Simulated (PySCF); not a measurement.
CH6FGaO, neutral, multiplicity 1. Atoms are numbered in the order given.

```xyz
10

Ga    -0.8356     0.0574    -0.0756
H     -1.3230    -0.0358     1.4086
H     -1.4610    -0.5517    -1.3796
F      0.1452     1.5262    -0.3952
C      2.0171    -0.5501     0.7063
O      0.9109    -1.1366    -0.0167
H      2.8955    -1.2059     0.6247
H      1.6961    -0.4923     1.7532
H      2.2226     0.4604     0.3278
H      1.1773    -1.2978    -0.9372
```
Charge 0, spin multiplicity 1.

Coordinates come from a TPSSh-D3(BJ)/def2-SVP optimisation. The structure was generated by enumeration; whether it is a known compound was not checked.

Computed with B3LYP/def2-TZVP run with PySCF.

ESP charges are fitted to the potential on shells at 1.4 to 2.0 van der Waals radii. Atomic charges (e):

```tsv
atom	IAO	meta-Löwdin	ESP fit	Löwdin	Mulliken
Ga1	?	0.55	0.64	0.08	0.52
H2	?	-0.10	-0.18	-0.11	-0.13
H3	?	-0.10	-0.22	-0.11	-0.13
F4	-0.59	-0.56	-0.44	-0.19	-0.45
C5	-0.20	-0.11	-0.11	-0.31	-0.19
O6	?	-0.43	-0.47	0.09	-0.38
H7	0.15	0.12	0.09	0.11	0.13
H8	0.17	0.14	0.15	0.12	0.14
H9	0.17	0.14	0.11	0.12	0.17
H10	0.38	0.36	0.44	0.20	0.34
```

Some entries are withheld; supply them. (The exact figures need the calculation; the answer reports its results.)


- Ga1, IAO: 0.72
- H2, IAO: -0.17
- H3, IAO: -0.17
- O6, IAO: -0.46
